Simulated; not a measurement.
# The perfect armchair BP nanoribbon (N = 5, F edges), part 2 of 4

Aim: is the armchair BP nanoribbon (N = 5, F edges) a metal or a semiconductor?

DFT PBE, plane waves, PAW; relaxation of a wire's period (the session's first sound run).

So far. Step 2 (Relaxing the period): The cell's length comes to 5.702 Å with spin left out.

**3. The wire at its relaxed period**

This step: DFT PBE, plane waves, PAW; channels and complex bands of a perfect wire.

At the relaxed period the Bloch states of the perfect wire are found at each energy: those that move forward count the open channels, and those that decay describe how a disturbance dies away inside the wire itself. An energy step of 0.035 eV is under the 0.039 eV that the program asks for its thermal average at 300 K.

input.yaml

```yaml
crystal:
  lattice:
    - [16.284, 0.0, 0.0]
    - [0.0, 7.0, 0.0]
    - [0.0, 0.0, 5.7024524974]
  atoms:
    - { symbol: B, position: [0.302911007, 0.5, 0.001558207] }
    - { symbol: B, position: [0.5, 0.5, 0.005035158] }
    - { symbol: B, position: [0.697088993, 0.5, 0.001558207] }
    - { symbol: P, position: [0.31148005, 0.5, 0.32421195] }
    - { symbol: P, position: [0.5, 0.5, 0.332877227] }
    - { symbol: P, position: [0.68851995, 0.5, 0.32421195] }
    - { symbol: F, position: [0.223302064, 0.5, 0.444985169] }
    - { symbol: F, position: [0.776697936, 0.5, 0.444985169] }
    - { symbol: B, position: [0.402734938, 0.5, 0.507558951] }
    - { symbol: B, position: [0.597265062, 0.5, 0.507558951] }
    - { symbol: P, position: [0.402287445, 0.5, 0.836127612] }
    - { symbol: P, position: [0.597712555, 0.5, 0.836127612] }
    - { symbol: F, position: [0.228298166, 0.5, 0.903877903] }
    - { symbol: F, position: [0.771701834, 0.5, 0.903877903] }
kpoints:
  mp_grid: { grid: [1, 1, 15] }
  band_path: { path: ["Γ", Z], npoints: 50 }
scf:
  occupations: { method: fermi_dirac, width: 0.05 }
hamiltonian:
  xc: pbe
output:
  transmission:
    e_range: [-2, 2]
    de: 0.035
    kmesh: [1, 1]
    reduced_basis: true
    leads: [[0, 0]]
  dos: { e_range: [-5, 4] }
  write_potential: true
  write_density: true
  volumetric_format: npy
  elf: true
```

Started as:

```sh
> dft run input.yaml --threads 4 --pin off --max-ram 16384MiB --backend cpu --events-out ev --progress --plain --runs-dir out
```

Numbers of over 12 decimals in the logs are rounded to 6 here.

Log:

```text
[...]
Crystal: 14 atoms, lattice volume = 650.011 Å³
Basis set: ecut = 420 eV, 12719 PW (Γ)
Bands: 48, of which v1, the nominal top of the filled ones, is band 34 counted from 1 (33 counted from 0)
Symmetry: 4 space group operations
[...]
k-points: 8 of 15 (time reversal used)
[...]
SCF iter   1: F=—  HF=-7791.377212 eV  |F-HF|=—  |Δ(HF+E_count)|=         —  Δρ=2.73e-3  dr2=4.37e-2  ethr=1.77e-3  ⟨swp⟩=9.6  Hψ=2274  notcnv=0  defer=14
[...]
SCF iter   8: F=-7791.383031 eV  HF=-7791.383031 eV  |F-HF|=1.27e-8  |Δ(HF+E_count)|=   4.08e-7  Δρ=2.31e-6  dr2=3.15e-8  ethr=1.47e-10  ⟨swp⟩=15.1  Hψ=1899  notcnv=0
SCF 1 converged in 8 iterations: F = -7791.383031 eV  dr2 = 3.15e-8
[...]
NSCF: frozen V_eff on 51 k-points
transmission: 8 of 48 steps passed
transmission: 16 of 48 steps passed
[...]
transmission: 48 of 48 steps passed
WARN: The output density's exchange-correlation potential varies sharply where the density is thin. Do not read a vacuum level from v_tot or v_xc, or from such a field of the output density. On a cell that repeats whose density bears no net charge and no dipole along the vacuum's axis use v_es (v_loc + v_h of the components); under efield.dipole_correction with no amplitude use v_es + v_field, which holds any externa [...]
Second SCF, for the conductance: iteration 1, dr2 4.860e-8 eV
Second SCF, for the conductance: iteration 2, dr2 1.440e-8 eV
Second SCF, for the conductance: iteration 3, dr2 1.962e-9 eV
transmission: 8 of 48 steps passed
transmission: 16 of 48 steps passed
[...]
transmission: 48 of 48 steps passed
SCF converged after 8 iterations
Free energy (F): -7791.383031 eV
[...]
Internal energy: -7791.383026 eV  (E = F + TS)
E sigma→0 (E₀):  -7791.383029 eV
Entropy (-TS):   -0.000005 eV (-0.000 meV/atom)
Fermi energy:    -1.512508 eV
[...]
--- Band table (eV; the first three rows and the last of 8) ---
  k-point 0: bands = [... 30 lower, -4.5992, -3.0009, -2.9214, -2.0461, -0.9679, -0.9054, -0.0308, 0.6954, ... 10 higher]
  k-point 1: bands = [... 30 lower, -4.5849, -3.0831, -2.9293, -2.1454, -0.8640, -0.7879, -0.0585, 0.6714, ... 10 higher]
  k-point 2: bands = [... 30 lower, -4.5421, -3.3135, -2.9209, -2.3717, -0.6243, -0.4883, -0.1224, 0.6088, ... 10 higher]
  k-point 7: bands = [... 30 lower, -4.7717, -3.9657, -3.6035, -2.8230, -0.1411, 0.0868, 0.1187, 0.6759, ... 10 higher]
--- Transmission ---
  basis      : 1001 plane waves across, 8 finite elements along
  points     : 1, standing for a mesh of 1 x 1
  filling    : by a second SCF (3 iterations) under fermi_dirac of width 0.025852 eV on a mesh of 1 x 1 x 27, whose Fermi level is -1.507737 eV
  energies   : 115 from -2.000000 to 1.990000 eV about the Fermi level, 0.035000 eV apart; the leads are filled to 0.000000 eV, and channels, transmission and decay are at -0.005000 eV
  crystal 0  : P5F4B5, at the sites [0, 0], period 5.7025 Å: whole cells are its period
    offset         : up to 0.0000 Å between an atom of the period and one for which it stands
    filled         : 0.2 meV over the level at which it is neutral
    channels       : 0.000000e0 a spin
    conductance    : 1.2542e5 S/m² at 300 K; may be off by some 0.4 % by where its bands' edges are placed, 0.0 % from the distance to neutral
    slowest decay  : 0.1134 /Å at (0.0000, 0.0000)
```

Run time: 7.1 min. Hardware: 4 threads of Arm Neoverse V2, shared host; peak memory 2.1 GiB.

Numbers from this step:

| Item | Value |
| --- | --- |
| channels at the energy nearest the Fermi level, one spin | 0 |
| conductance of the lead as this run defines it | 1.85e-9 G₀ |
| slowest decay in the lead at the energy nearest the Fermi level | 0.1134 Å⁻¹ |
| band gap | 1.078 eV |

Table of open channels of the lead, one spin by energy, zero at the Fermi level:

| energy (eV) | open channels of the lead, one spin |
| --- | --- |
| -2.00 | 2 |
| -1.90 | 2 |
| -1.79 | 2 |
| -1.69 | 2 |
| -1.58 | 2 |
| -1.48 | 1 |
| -1.37 | 2 |
| -1.23 | 1 |
| -1.12 | 1 |
| -1.02 | 1 |
| -0.92 | 1 |
| -0.81 | 1 |
| -0.70 | 1 |
| -0.60 | 1 |
| -0.49 | 0 |
| -0.39 | 0 |
| -0.28 | 0 |
| -0.18 | 0 |
| -0.07 | 0 |
| -0.01 | 0 |
| 0.07 | 0 |
| 0.17 | 0 |
| 0.28 | 0 |
| 0.38 | 0 |
| 0.48 | 0 |
| 0.59 | 1 |
| 0.69 | 2 |
| 0.80 | 2 |
| 0.91 | 2 |
| 1.01 | 2 |
| 1.11 | 2 |
| 1.22 | 2 |
| 1.36 | 4 |
| 1.47 | 3 |
| 1.57 | 2 |
| 1.68 | 4 |
| 1.78 | 2 |
| 1.89 | 2 |
| 1.99 | 2 |

The slowest values at each energy, most degenerate partners merged, listed up to 1.5 1/Å. Table of Im kz of the slowest decaying states by energy, zero at the Fermi level:

| energy (eV) | decay 1 (Å⁻¹) | decay 2 (Å⁻¹) | decay 3 (Å⁻¹) | decay 4 (Å⁻¹) |
| --- | --- | --- | --- | --- |
| -2.0000 | 0.324 | 0.352 | 0.417 | 0.600 |
| -1.7550 | 0.340 | 0.362 | 0.425 | 0.488 |
| -1.5100 | 0.268 | 0.353 | 0.370 | 0.429 |
| -1.2650 | 0.0970 | 0.200 | 0.362 | 0.375 |
| -0.9850 | 0.137 | 0.368 | 0.379 | 0.399 |
| -0.7400 | 0.152 | 0.371 | 0.380 | 0.426 |
| -0.4950 | 0.0452 | 0.157 | 0.372 | 0.380 |
| -0.2500 | 0.101 | 0.153 | 0.369 | 0.378 |
| -0.0050 | 0.113 | 0.140 | 0.365 | 0.375 |
| 0.2400 | 0.101 | 0.116 | 0.358 | 0.372 |
| 0.4850 | 0.0494 | 0.0697 | 0.346 | 0.347 |
| 0.7650 | 0.301 | 0.331 | 0.366 | 0.392 |
| 1.0100 | 0.238 | 0.312 | 0.345 | 0.367 |
| 1.2550 | 0.0959 | 0.276 | 0.284 | 0.374 |
| 1.5000 | 0.0639 | 0.134 | 0.149 | 0.154 |
| 1.7450 | 0.0471 | 0.155 | 0.178 | 0.339 |

Electronic bands along the path, in eV, zero at the Fermi level:

| point | band 31 | band 32 | band 33 | band 34 | band 35 | band 36 | band 37 | band 38 |
| --- | --- | --- | --- | --- | --- | --- | --- | --- |
| Γ | -3.09 | -1.49 | -1.41 | -0.53 | 0.54 | 0.61 | 1.48 | 2.21 |
| halfway | -2.89 | -2.33 | -1.37 | -1.33 | 1.30 | 1.40 | 1.65 | 2.07 |
| Z | -3.33 | -2.42 | -2.13 | -1.31 | 1.38 | 1.59 | 1.62 | 2.21 |

Valence density in the ca plane at fractional y = 0.500, with atoms of B and P and F within 0.2 Å of it. It is the smooth field of the valence electrons, not physical close to the nuclei.

Values in units of 1e0 e/Å³, 24 rows by 16 columns, each cell a mean:
```
 0.0  0.0  0.0  0.0  0.0  0.0  0.0  0.0  0.0  0.0  0.0  0.0  0.0  0.0  0.0  0.0
 0.0  0.0  0.0  0.0  0.0  0.0  0.0  0.0  0.0  0.0  0.0  0.0  0.0  0.0  0.0  0.0
 0.0  0.0  0.0  0.0  0.0  0.0  0.0  0.0  0.0  0.0  0.0  0.0  0.0  0.0  0.0  0.0
 0.0  0.0  0.0  0.0  0.0  0.0  0.1  0.1  0.1  0.0  0.0  0.0  0.0  0.1  0.1  0.1
 0.6  0.1  0.0  0.0  0.1  0.6  2.9  4.2  2.1  0.4  0.1  0.1  0.3  1.3  3.0  2.4
 1.6  0.3  0.1  0.1  0.3  1.3  5.7  8.7  4.5  0.8  0.1  0.1  0.7  4.1  9.4  7.2
 0.8  0.6  0.6  0.6  0.5  0.6  1.1  1.1  0.6  0.2  0.1  0.1  0.2  0.7  1.5  1.5
 0.6  0.8  0.9  0.9  0.5  0.2  0.5  0.6  0.4  0.2  0.1  0.1  0.2  0.4  0.7  0.8
 0.5  0.3  0.3  0.3  0.4  0.6  0.9  0.9  0.7  0.5  0.4  0.4  0.5  0.6  0.9  0.9
 0.4  0.2  0.1  0.1  0.2  0.4  0.7  0.7  0.5  0.8  0.9  0.9  0.5  0.2  0.4  0.6
 0.6  0.3  0.3  0.3  0.4  0.6  0.9  0.9  0.7  0.5  0.4  0.5  0.5  0.6  0.9  0.9
 0.6  0.7  0.8  0.8  0.6  0.3  0.5  0.7  0.4  0.2  0.1  0.1  0.2  0.4  0.7  0.8
 0.7  0.6  0.6  0.7  0.6  0.5  0.7  0.8  0.5  0.2  0.1  0.2  0.3  0.5  0.7  0.9
 0.5  0.2  0.2  0.2  0.3  0.5  0.8  0.9  0.7  0.6  0.6  0.6  0.6  0.5  0.7  0.8
 0.4  0.2  0.1  0.1  0.2  0.4  0.7  0.8  0.6  0.7  0.8  0.8  0.6  0.3  0.5  0.7
 0.6  0.4  0.4  0.5  0.5  0.6  0.9  0.9  0.6  0.3  0.3  0.3  0.4  0.6  0.9  0.9
 0.5  0.8  0.9  0.9  0.5  0.2  0.4  0.6  0.3  0.1  0.1  0.1  0.1  0.3  0.6  0.7
 1.1  0.5  0.4  0.4  0.5  0.8  1.9  2.3  1.2  0.3  0.1  0.1  0.3  1.4  3.1  2.7
 1.5  0.3  0.1  0.1  0.2  1.3  6.5 10.0  5.1  0.9  0.1  0.1  0.7  4.1  9.6  7.3
 0.3  0.1  0.0  0.0  0.1  0.3  1.2  1.7  0.9  0.2  0.0  0.0  0.1  0.5  1.1  0.9
 0.0  0.0  0.0  0.0  0.0  0.0  0.0  0.0  0.0  0.0  0.0  0.0  0.0  0.0  0.0  0.0
 0.0  0.0  0.0  0.0  0.0  0.0  0.0  0.0  0.0  0.0  0.0  0.0  0.0  0.0  0.0  0.0
 0.0  0.0  0.0  0.0  0.0  0.0  0.0  0.0  0.0  0.0  0.0  0.0  0.0  0.0  0.0  0.0
 0.0  0.0  0.0  0.0  0.0  0.0  0.0  0.0  0.0  0.0  0.0  0.0  0.0  0.0  0.0  0.0
```
Columns run along c (5.7 Å), rows up along a (16.3 Å). Atoms in or near the plane, at fractional coordinates: B at (0.00, 0.30), B at (0.01, 0.50), B at (0.00, 0.70), P at (0.32, 0.31), P at (0.33, 0.50), P at (0.32, 0.69), F at (0.44, 0.22), F at (0.44, 0.78), B at (0.51, 0.40), B at (0.51, 0.60), P at (0.84, 0.40), P at (0.84, 0.60), F at (0.90, 0.23), F at (0.90, 0.77).

ELF in the ca plane at fractional y = 0.500, with atoms of B and P and F within 0.2 Å of it. It is the smooth field of the valence electrons, not physical close to the nuclei.

Ten even steps from '_' (0.00) to '@' (0.91), each cell a mean:
```
________________________________
________________________________
________________________________
::..____..::----::..______::----
##--____--##%%%%%%**..__++##%%%%
##--....--####**%%##....##%%**##
--==####----****==::____::++****
::**@@@@::__--**++::....::++##++
##==------**@@@@##++****++**@@@@
++::____::++**--__==@@@@--__..++
%%++====++##@@@@**++****++**%%@@
::++@@@@--..--****::....::**##==
==++%%%%==--**%%##--::::==##%%##
##==::::==##%%##==++%%%%==--**%%
++::____::++##==..++@@@@--..::**
**++++++::==%%@@%%++====++%%@@@@
__++@@@@::__..====..____..==++::
++==++++--++####**==____==**####
%%--____--####**%%##....##%%####
**::____::**%%####==____--**####
..________..::::..________....::
________________________________
________________________________
________________________________
```
Columns run along c (5.7 Å), rows up along a (16.3 Å). Atoms in or near the plane, at fractional coordinates: B at (0.00, 0.30), B at (0.01, 0.50), B at (0.00, 0.70), P at (0.32, 0.31), P at (0.33, 0.50), P at (0.32, 0.69), F at (0.44, 0.22), F at (0.44, 0.78), B at (0.51, 0.40), B at (0.51, 0.60), P at (0.84, 0.40), P at (0.84, 0.60), F at (0.90, 0.23), F at (0.90, 0.77).

Electrostatic potential energy in the ca plane at fractional y = 0.500, with atoms of B and P and F within 0.2 Å of it. With pseudopotentials it is smooth inside the atoms' cores, unlike the true potential.

Ten even steps from '_' (-66 eV) to '@' (4 eV), each cell a mean:
```
@@@@@@@@@@@@@@@@@@@@@@@@@@@@@@@@
@@@@@@@@@@@@@@@@@@@@@@@@@@@@@@@@
@@@@@@@@@@@@@@@@@@@@@@@@@@@@@@@@
@@@@@@@@@@@@@@@@@@@@@@@@@@@@@@@@
@@@@@@@@@@@@**++**@@@@@@@@##****
**@@@@@@%%##--::==%%@@@@@@==::::
--++%%##==::--**%%@@@@@@@@%%**--
..==##++______++%%@@@@@@@@%%**::
%%%%%%%%**++******##%%%%++==++##
%%@@@@@@@@%%**::__--##++..____==
%%%%@@%%##**##****##%%%%++==++**
..==##**..__..++%%@@@@@@@@%%##--
--++%%**--..::**%%@@@@@@%%%%##==
%%@@@@@@%%%%##++==++%%##--::--**
%%@@@@@@%%%%##--..--##**..____==
**##%%##==--==**##%%@@%%##******
__--##++______++%%@@@@@@@@%%**..
++##%%%%**====++##@@@@@@@@##++--
##@@@@@@@@##--::==%%@@@@@@==::--
@@@@@@@@@@@@%%##%%@@@@@@@@@@%%%%
@@@@@@@@@@@@@@@@@@@@@@@@@@@@@@@@
@@@@@@@@@@@@@@@@@@@@@@@@@@@@@@@@
@@@@@@@@@@@@@@@@@@@@@@@@@@@@@@@@
@@@@@@@@@@@@@@@@@@@@@@@@@@@@@@@@
```
Columns run along c (5.7 Å; values clipped at the 3rd and 97th percentile), rows up along a (16.3 Å). Atoms in or near the plane, at fractional coordinates: B at (0.00, 0.30), B at (0.01, 0.50), B at (0.00, 0.70), P at (0.32, 0.31), P at (0.33, 0.50), P at (0.32, 0.69), F at (0.44, 0.22), F at (0.44, 0.78), B at (0.51, 0.40), B at (0.51, 0.60), P at (0.84, 0.40), P at (0.84, 0.60), F at (0.90, 0.23), F at (0.90, 0.77).

By hand: a barrier of this wire, of length L, would pass T ∝ exp(−2κL) at this energy; with κ = 0.113 Å⁻¹ one decade takes ln 10 / (2κ) = 10.2 Å.

At the computed energy nearest the Fermi level there are 0 channels a spin, and the thermal average gives 1.8e-9 G₀; the gap is 1.08 eV.

**4. Another level of theory, level LDA, cutoff 420 eV**

This step: DFT LDA, plane waves, PAW; bands of a perfect wire at the PBE geometry.

The atoms stay at the PBE geometry and the functional changes. At fixed atoms LDA and the gradient-corrected functionals usually give like bands; this run checks that. Against the first PBE run of this kind, the mesh along the wire has 11 points against 15.

Edit input.yaml of step 3 so:

```diff
@@ -21,3 +21,3 @@
 kpoints:
-  mp_grid: { grid: [1, 1, 15] }
+  mp_grid: { grid: [1, 1, 11] }
   band_path: { path: ["Γ", Z], npoints: 50 }
@@ -26,14 +26,2 @@
 hamiltonian:
-  xc: pbe
-output:
-  transmission:
-    e_range: [-2, 2]
-    de: 0.035
-    kmesh: [1, 1]
-    reduced_basis: true
-    leads: [[0, 0]]
-  dos: { e_range: [-5, 4] }
-  write_potential: true
-  write_density: true
-  volumetric_format: npy
-  elf: true
+  xc: lda
```

Log:

```text
[...]
Crystal: 14 atoms, lattice volume = 650.011 Å³
Basis set: ecut = 420 eV, 12719 PW (Γ)
Bands: 48, of which v1, the nominal top of the filled ones, is band 34 counted from 1 (33 counted from 0)
Symmetry: 4 space group operations
[...]
k-points: 6 of 11 (time reversal used)
[...]
SCF iter   1: F=—  HF=-7551.963361 eV  |F-HF|=—  |Δ(HF+E_count)|=         —  Δρ=5.31e-3  dr2=1.39e-1  ethr=1.77e-3  ⟨swp⟩=9.5  Hψ=1696  notcnv=0  defer=11
[...]
SCF iter   8: F=-7551.946361 eV  HF=-7551.946361 eV  |F-HF|=1.55e-9  |Δ(HF+E_count)|=   4.45e-7  Δρ=1.74e-6  dr2=1.82e-8  ethr=1.47e-10  ⟨swp⟩=15.0  Hψ=1439  notcnv=0
SCF 1 converged in 8 iterations: F = -7551.946361 eV  dr2 = 1.82e-8
[...]
SCF converged after 8 iterations
Free energy (F): -7551.946361 eV
[...]
Internal energy: -7551.946351 eV  (E = F + TS)
E sigma→0 (E₀):  -7551.946356 eV
Entropy (-TS):   -0.000010 eV (-0.001 meV/atom)
Fermi energy:    -1.733399 eV
[...]
--- Band table (eV; the first three rows and the last of 6) ---
  k-point 0: bands = [... 30 lower, -4.8152, -3.2078, -3.1250, -2.2344, -1.2202, -1.1583, -0.3168, 0.4436, ... 10 higher]
  k-point 1: bands = [... 30 lower, -4.7885, -3.3614, -3.1354, -2.4145, -1.0328, -0.9438, -0.3662, 0.3981, ... 10 higher]
  k-point 2: bands = [... 30 lower, -4.7088, -3.7391, -3.1145, -2.7684, -0.6577, -0.4588, -0.4542, 0.2987, ... 10 higher]
  k-point 5: bands = [... 30 lower, -4.9512, -4.2009, -3.7875, -3.0280, -0.4388, -0.1728, -0.1618, 0.4096, ... 10 higher]
```

Run time: 24 s. Hardware: 4 threads; peak memory 1.4 GiB; 94 s of CPU time.

Numbers from this step:

```
band gap : 1.014 eV
```

Electronic bands along the path, in eV, zero at the Fermi level:

| point | band 31 | band 32 | band 33 | band 34 | band 35 | band 36 | band 37 | band 38 |
| --- | --- | --- | --- | --- | --- | --- | --- | --- |
| Γ | -3.08 | -1.47 | -1.39 | -0.50 | 0.51 | 0.58 | 1.42 | 2.18 |
| halfway | -2.88 | -2.33 | -1.36 | -1.32 | 1.23 | 1.38 | 1.62 | 2.01 |
| Z | -3.33 | -2.42 | -2.12 | -1.29 | 1.30 | 1.55 | 1.56 | 2.19 |

The gap is 1.01 eV, against 1.08 eV under PBE at the relaxed period.

**5. Another level of theory, level PBEsol, cutoff 420 eV**

This step: DFT PBEsol, plane waves, PAW; bands of a perfect wire at the PBE geometry.

The atoms stay at the PBE geometry and the functional changes. At fixed atoms LDA and the gradient-corrected functionals usually give like bands; this run checks that. Against the first PBE run of this kind, the mesh along the wire has 11 points against 15.

Edit input.yaml of step 4 so:

```diff
@@ -26,2 +26,2 @@
 hamiltonian:
-  xc: lda
+  xc: pbesol
```

Log:

```text
[...]
Crystal: 14 atoms, lattice volume = 650.011 Å³
Basis set: ecut = 420 eV, 12719 PW (Γ)
Bands: 48, of which v1, the nominal top of the filled ones, is band 34 counted from 1 (33 counted from 0)
Symmetry: 4 space group operations
[...]
k-points: 6 of 11 (time reversal used)
[...]
--- Band table (eV; the first three rows and the last of 6) ---
  k-point 0: bands = [... 30 lower, -4.6330, -3.0261, -2.9453, -2.0610, -1.0104, -0.9537, -0.0926, 0.6598, ... 10 higher]
  k-point 1: bands = [... 30 lower, -4.6063, -3.1823, -2.9516, -2.2377, -0.8258, -0.7405, -0.1441, 0.6149, ... 10 higher]
  k-point 2: bands = [... 30 lower, -4.5267, -3.5589, -2.9303, -2.5888, -0.4519, -0.2519, -0.2401, 0.5175, ... 10 higher]
  k-point 5: bands = [... 30 lower, -4.7698, -4.0189, -3.6064, -2.8451, -0.2215, 0.0453, 0.0469, 0.6187, ... 10 higher]
[key lines of the parts left out:]
SCF converged after 8 iterations
Free energy (F): -7664.402195 eV
Fermi energy:    -1.542367 eV
```

Wall time 24 s (4 threads); peak memory 1.4 GiB.

Electronic bands along the path, in eV, zero at the Fermi level:

| point | band 31 | band 32 | band 33 | band 34 | band 35 | band 36 | band 37 | band 38 |
| --- | --- | --- | --- | --- | --- | --- | --- | --- |
| Γ | -3.09 | -1.48 | -1.40 | -0.52 | 0.53 | 0.59 | 1.45 | 2.20 |
| halfway | -2.89 | -2.34 | -1.36 | -1.33 | 1.26 | 1.40 | 1.64 | 2.04 |
| Z | -3.34 | -2.43 | -2.13 | -1.30 | 1.33 | 1.57 | 1.58 | 2.21 |

The gap is 1.05 eV, against 1.08 eV under PBE at the relaxed period.

[end of part 2 of 4]

[Logs are printed without paths, hosts, clocks, repeated set-up lines and the standing remarks that a program may print on its own settings, such as how far it seeks lower states.]

[Hosts, paths, dates, database ids (printed as entryN), source tags and the programs' standing remarks are cut or masked in the printed files.]
